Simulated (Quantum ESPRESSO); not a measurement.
Sensitivity of a calculation on Tl (P-1, 2 atoms in the cell) to its settings

```
CELL_PARAMETERS angstrom
      3.49734     0.00000     0.00000
     -1.74867     3.02879     0.00000
      0.00000     0.00000     5.64656
ATOMIC_POSITIONS crystal
  Tl 0.33006 0.66818 0.25067
  Tl 0.66994 0.33182 0.74933
```

Base run A: PBE, SSSP 1.1.2 efficiency (PBE) pseudopotentials (Quantum ESPRESSO), self-consistent single point.

Its settings: ecutwfc = 40 Ry; ecutrho = 320 Ry; occupations = smearing; smearing = fermi-dirac; degauss = 0.0073499 Ry; potentials = {Tl: Tl_pbe_v1.2.uspp.F.UPF}; K_POINTS = automatic 10 10 5 0 0 0; conv_thr = 1e-10 Ry; mixing_beta = 0.4.

The starting cell comes from a database of computed structures (which also holds hypothetical and non-ambient phases and stackings), without a prior relaxation at this level. Its atoms were displaced at random from the sites of space group no. 194.

ΔF is the free energy per atom less that of run A. A dash stands where there is no value to compare (another energy zero or no entropy term, no result, no spin, no clean gap, or a mesh too coarse for one). Absolute energies have different zeros for different potentials, functionals, Hubbard and dispersion terms and are not compared across them.

Runs B sample the zone with one or two k-points, far too few for so small a cell.

```tsv
run	change	ΔF (meV/atom)	pressure (GPa)	largest force (eV/Å)	k-points
A	base	0.00	0.09	0.020	252
B	K_POINTS: automatic 10 10 5 0 0 0 → automatic 1 1 1 0 0 0	-5148.3	-33.03	0.077	1
C	degauss: 0.0073499 Ry → 0.002205 Ry	9.9	0.08	0.021	252
D	degauss: 0.0073499 Ry → 0.058799 Ry	-505.8	2.34	0.020	252
E	nbnd: default → 15	0.00	0.10	0.020	252
F	ecutwfc: 40 Ry → 28 Ry; ecutrho: 320 Ry → 224 Ry	106.7	1.15	0.021	252
G	nosym: default → true	0.00	0.09	0.020	252
H	K_POINTS: automatic 10 10 5 0 0 0 → automatic 9 9 5 1 1 1	-4.8	-0.12	0.021	609
I	input_dft: default → pbesol [PBEsol]	–	-2.81	0.017	252
J	occupations: smearing → tetrahedra_opt; smearing: fermi-dirac → default; degauss: 0.0073499 Ry → default	28.7	0.13	0.021	252
K	diagonalization: default → rmm-davidson	0.00	0.08	0.020	252
```

Run H against A: The free energy drops by 4.8 meV/atom, the pressure goes from 0.09 to -0.12 GPa and the largest force hardly changes (0.020 to 0.021 eV/Å).

Run F against A: The free energy rises by 107 meV/atom, the pressure goes from 0.09 to 1.15 GPa and the largest force hardly changes (0.020 to 0.021 eV/Å).

Run C against A: The free energy goes up by 9.9 meV/atom, the pressure stays near 0.08 GPa while the zz stress (positive for compression) goes from 0.28 to -0.04 GPa and the largest force moves little (0.020 to 0.021 eV/Å).
